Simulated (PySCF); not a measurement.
BHN, SMILES [B]=N (connectivity only; charge and spin as stated), charge +1, multiplicity 1. Atoms are numbered in the order given.

```xyz
3

B      0.0000     0.0000     0.8155
N      0.0000     0.0000    -0.3834
H      0.0000     0.0000    -1.3933
```
Charge +1, spin multiplicity 1.

Geometry: ωB97X-D3(BJ)/def2-TZVPD. The multiplicity is an assumed one; other spin states were not compared. The isomer is the one that the SMILES or the coordinates give; other isomers of the formula were not compared.

Calculation: TDDFT-PBE/def2-TZVPD in PySCF.

Vertical excitations; the highest root listed may be one member of a degenerate set.  State labels are in the subgroup C2v.

```json
[
 {"state": "S1", "symmetry": "B1", "energy (eV)": "0.49", "λ (nm)": "2505", "f": "0.002", "main pairs": "HOMO−1→LUMO (degenerate set)"},
 {"state": "S2", "symmetry": "B2", "energy (eV)": "0.49", "λ (nm)": "2505", "f": "0.002", "main pairs": "HOMO→LUMO (degenerate set)"},
 {"state": "S3", "symmetry": "A1", "energy (eV)": "6.43", "λ (nm)": "193", "f": "0.011", "main pairs": "HOMO−2→LUMO 96 %"},
 {"state": "S4", "symmetry": "A2", "energy (eV)": "7.61", "λ (nm)": "163", "f": "0.000", "main pairs": "HOMO−1→LUMO+2 50 %, HOMO→LUMO+1 50 %"},
 {"state": "S5", "symmetry": "A1", "energy (eV)": "7.63", "λ (nm)": "162", "f": "0.000", "main pairs": "HOMO−1→LUMO+1, HOMO→LUMO+2 (degenerate set)"},
 {"state": "S6", "symmetry": "A2", "energy (eV)": "7.63", "λ (nm)": "162", "f": "0.000", "main pairs": "HOMO→LUMO+1, HOMO−1→LUMO+2 (degenerate set)"},
 {"state": "S7", "symmetry": "B1", "energy (eV)": "11.29", "λ (nm)": "110", "f": "0.059", "main pairs": "HOMO−1→LUMO+3 (degenerate set)"},
 {"state": "S8", "symmetry": "B2", "energy (eV)": "11.29", "λ (nm)": "110", "f": "0.059", "main pairs": "HOMO→LUMO+3 (degenerate set)"},
 {"state": "S9", "symmetry": "A1", "energy (eV)": "11.55", "λ (nm)": "107", "f": "0.738", "main pairs": "HOMO→LUMO+2 40 %, HOMO−1→LUMO+1 40 %, HOMO−1→LUMO+10 6 %, HOMO→LUMO+11 6 %"},
 {"state": "S10", "symmetry": "B1", "energy (eV)": "12.03", "λ (nm)": "103", "f": "0.031", "main pairs": "HOMO−1→LUMO+4 98 %"},
 {"state": "T1", "symmetry": "A1", "energy (eV)": "5.49", "λ (nm)": "226", "f": "0", "main pairs": "HOMO−2→LUMO 49 %, HOMO−1→LUMO+1 25 %, HOMO→LUMO+2 25 %"},
 {"state": "T2", "symmetry": "A1", "energy (eV)": "6.25", "λ (nm)": "198", "f": "0", "main pairs": "HOMO−2→LUMO 51 %, HOMO−1→LUMO+1 24 %, HOMO→LUMO+2 24 %"},
 {"state": "T3", "symmetry": "A1", "energy (eV)": "6.44", "λ (nm)": "192", "f": "0", "main pairs": "HOMO→LUMO+2, HOMO−1→LUMO+1 (degenerate set)"},
 {"state": "T4", "symmetry": "A2", "energy (eV)": "6.44", "λ (nm)": "192", "f": "0", "main pairs": "HOMO−1→LUMO+2, HOMO→LUMO+1 (degenerate set)"}
]
```
Triplets are in the Tamm–Dancoff approximation, which puts them higher than full response would, so one can lie above its singlet here.
